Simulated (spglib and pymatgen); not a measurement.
## Al₄InAgSe₈: one structure

Space group C2 (No. 5); a = 8.1656 Å, b = 10.7976 Å, c = 8.1787 Å, α = 90.00°, β = 90.37°, γ = 90.00°

```csv
atom,site,symmetry,x,y,z
Al,2b,2,0.5000,0.4864,0.5000
Al,2a,2,0.0000,0.5131,0.0000
Al,4c,1,0.2398,0.7507,0.2436
In,2b,2,0.5000,0.0044,0.5000
Ag,2a,2,0.0000,0.9961,0.0000
Se,4c,1,0.2629,0.1372,0.0026
Se,4c,1,0.2284,0.1341,0.5005
Se,4c,1,0.4922,0.3603,0.2664
Se,4c,1,0.0029,0.3678,0.7668
```

Task: List the spots of the zero-order Laue zone for the beam along [110].

Result: one of each Friedel pair, out to 0.66 1/Å (kinematic intensities, thin crystal, no double diffraction; above 0.5 % of the strongest):

```csv
hkl,g (1/Å),d (Å),I (%)
1 -1 -1,0.196,5.108,3.7
1 -1 1,0.197,5.082,3.7
002,0.245,4.089,10
2 -2 0,0.307,3.256,100
2 -2 -2,0.392,2.554,11
2 -2 2,0.394,2.541,11
1 -1 -3,0.397,2.519,3.6
1 -1 3,0.398,2.510,7.6
3 -3 -1,0.476,2.101,0.8
3 -3 1,0.477,2.096,2.5
004,0.489,2.045,87
2 -2 -4,0.576,1.736,31
2 -2 4,0.579,1.728,31
4 -4 0,0.614,1.628,2.6
1 -1 5,0.631,1.584,1.3
4 -4 -2,0.660,1.515,3.8
```

Structure: Materials Project mp-1228721, relaxed with DFT. (spglib and pymatgen; tolerance 0.01 Å.)
